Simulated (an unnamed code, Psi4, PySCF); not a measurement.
Process, species as SMILES: [SiH2]=[SiH2] (Si2H4) → [SiH2]=[SiH2] (Si2H4) as triplet, charge 0 (to the triplet)

Wanted: adiabatic triplet-singlet gap, E(triplet) - E(singlet) (0 K, with zero-point energies), in eV. Set-up: dispersion terms only where a functional's name holds one; 6-311+G** with 5d, 6d on Na to Ar in the unnamed code; non-relativistic; valence correlation only; open shells spin-unrestricted; six Cartesian d functions in 6-31G* and its kin unless marked 5d; spin-orbit terms left out. First-principles rows: single points at B3LYP-D3(BJ) geometries (unnamed code), with unscaled harmonic terms from B3LYP/6-31G* at its own minima. The Hartree-Fock reference of [SiH2]=[SiH2] (Si2H4) is unstable towards a lower, spin-broken solution. Levels can end on unlike triplets.

```json
[
 {"level": "HF/STO-3G", "program": "unnamed code", "adiabatic triplet-singlet gap, E(triplet) - E(singlet) (0 K, with zero-point energies) (eV)": "-0.60"},
 {"level": "PBE/STO-3G", "program": "unnamed code", "adiabatic triplet-singlet gap, E(triplet) - E(singlet) (0 K, with zero-point energies) (eV)": "1.14"},
 {"level": "PBE/6-31G*", "program": "unnamed code", "adiabatic triplet-singlet gap, E(triplet) - E(singlet) (0 K, with zero-point energies) (eV)": "0.92"},
 {"level": "PBE/6-311+G**", "program": "unnamed code", "adiabatic triplet-singlet gap, E(triplet) - E(singlet) (0 K, with zero-point energies) (eV)": "0.92"},
 {"level": "BP86/6-31G* (5d)", "program": "PySCF", "adiabatic triplet-singlet gap, E(triplet) - E(singlet) (0 K, with zero-point energies) (eV)": "0.94"},
 {"level": "B3LYP/STO-3G", "program": "unnamed code", "adiabatic triplet-singlet gap, E(triplet) - E(singlet) (0 K, with zero-point energies) (eV)": "0.91"},
 {"level": "B3LYP/3-21G", "program": "unnamed code", "adiabatic triplet-singlet gap, E(triplet) - E(singlet) (0 K, with zero-point energies) (eV)": "0.99"},
 {"level": "B3LYP/6-31G*", "program": "unnamed code", "adiabatic triplet-singlet gap, E(triplet) - E(singlet) (0 K, with zero-point energies) (eV)": "0.89"},
 {"level": "B3LYP/def2-SVP", "program": "unnamed code", "adiabatic triplet-singlet gap, E(triplet) - E(singlet) (0 K, with zero-point energies) (eV)": "0.91"},
 {"level": "M06-2X/6-311+G**", "program": "PySCF", "adiabatic triplet-singlet gap, E(triplet) - E(singlet) (0 K, with zero-point energies) (eV)": "0.77"},
 {"level": "wB97X-D/6-31G*", "program": "Psi4", "adiabatic triplet-singlet gap, E(triplet) - E(singlet) (0 K, with zero-point energies) (eV)": "0.83"},
 {"level": "MP2/STO-3G", "program": "unnamed code", "adiabatic triplet-singlet gap, E(triplet) - E(singlet) (0 K, with zero-point energies) (eV)": "0.53"},
 {"level": "MP2/6-31G*", "program": "unnamed code", "adiabatic triplet-singlet gap, E(triplet) - E(singlet) (0 K, with zero-point energies) (eV)": "0.80"},
 {"level": "MP2/6-311+G**", "program": "unnamed code", "adiabatic triplet-singlet gap, E(triplet) - E(singlet) (0 K, with zero-point energies) (eV)": "0.81"},
 {"level": "PBE0/def2-TZVPD", "program": "unnamed code", "adiabatic triplet-singlet gap, E(triplet) - E(singlet) (0 K, with zero-point energies) (eV)": "0.78"}
]
```

No value to compare with is used here. The 14 habitual levels span -0.60 (HF/STO-3G) to 1.14 eV (PBE/STO-3G); PBE0/def2-TZVPD gives 0.78.

The levels are drawn from those run, B3LYP/6-31G* more often than the rest, none by its result; runs whose electronic state is in doubt are left out.
